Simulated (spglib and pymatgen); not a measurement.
Space group Pnma (No. 62); a = 7.081 Å, b = 4.321 Å, c = 7.709 Å, α = β = γ = 90.00°

```csv
atom,site,symmetry,x,y,z
Yb,4c,.m.,0.0168,0.7500,0.3118
Ga,4c,.m.,0.3380,0.2500,0.4247
Pt,4c,.m.,0.2124,0.2500,0.1058
```

Task: Expand the sites to the full conventional cell.

Result: 12 atoms, in fractional coordinates:

| atom | x | y | z |
|---|---|---|---|
| Yb | 0.0168 | 0.7500 | 0.3118 |
| Yb | 0.4832 | 0.2500 | 0.8118 |
| Yb | 0.5168 | 0.7500 | 0.1882 |
| Yb | 0.9832 | 0.2500 | 0.6882 |
| Ga | 0.1620 | 0.7500 | 0.9247 |
| Ga | 0.3380 | 0.2500 | 0.4247 |
| Ga | 0.6620 | 0.7500 | 0.5753 |
| Ga | 0.8380 | 0.2500 | 0.0753 |
| Pt | 0.2124 | 0.2500 | 0.1058 |
| Pt | 0.2876 | 0.7500 | 0.6058 |
| Pt | 0.7124 | 0.2500 | 0.3942 |
| Pt | 0.7876 | 0.7500 | 0.8942 |

Coordinates from mp-864912 of the Materials Project (computed, not measured). By spglib and pymatgen, symprec 0.01 Å.
